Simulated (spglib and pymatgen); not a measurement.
**SrCe2(SF2)2 in I4/mmm**

```cif
data_Ce4F8S4Sr2
_chemical_formula_sum 'Sr2 Ce4 S4 F8'
_space_group_name_H-M_alt 'I4/mmm'
_space_group_IT_number 139
_space_group_name_Hall '-I 4 2'
_cell_length_a 4.01194
_cell_length_b 4.01194
_cell_length_c 19.90812
_cell_angle_alpha 90.000
_cell_angle_beta 90.000
_cell_angle_gamma 90.000
loop_
_atom_site_label
_atom_site_type_symbol
_atom_site_symmetry_multiplicity
_atom_site_Wyckoff_symbol
_atom_site_fract_x
_atom_site_fract_y
_atom_site_fract_z
_atom_site_occupancy
Sr1 Sr 2 b 0.00000 0.00000 0.50000 1
Ce1 Ce 4 e 0.00000 0.00000 0.15772 1
S1 S 4 e 0.00000 0.00000 0.30171 1
F1 F 8 g 0.00000 0.50000 0.07465 1
```

### Question
Describe the stacking of atomic layers parallel to (110) and the surface mesh of an ideal cut.

### Answer
Surface mesh 5.674 Å × 10.350 Å, angle 105.9°, area 56.48 Å². The stacking repeats (up to a lateral shift) every 2.837 Å. Layers (atoms within 0.1 Å grouped), per mesh:

| layer | height (Å) | atoms | gap to next (Å) |
|---|---|---|---|
| 1 | 0.00 | F4 | 1.42 |
| 2 | 1.42 | Ce2 S2 Sr | 1.42 |

Structure: Materials Project mp-1218416, relaxed with DFT. By spglib and pymatgen, symprec 0.01 Å.
